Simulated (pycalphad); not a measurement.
All values are pycalphad results on the COST 507 light-alloy database (1999) (1 atm), not direct measurements. The database dates from 1999; later assessments differ in places, in temperatures and in the compounds included. Amounts are mole fractions of atoms.

Q: Give the equilibrium state of Cr-39.65Cu (at.%) at 1127 °C.

A: BCC_A2, fraction 0.594, with <0.01 Cu at.%; LIQUID, fraction 0.406, with 97.6 Cu at.%.

Q: Give the equilibrium state of Cr-39.65Cu (at.%) at 607 °C.

A: 
```
T = 880.00 K, P = 101325 Pa, N = 1 mol of atoms
G = -33576 J/mol, H = 15594 J/mol, S = 55.88 J/(mol K)  (SER reference)
chemical potentials (J/mol): Cr -30198, Cu -38716
phase             fraction      x(Cr)      x(Cu)
BCC_A2              0.6035     1.0000   9.03e-13
FCC_A1              0.3965   8.26e-05     0.9999
```

FCC_A1 is fcc; BCC_A2 is bcc.
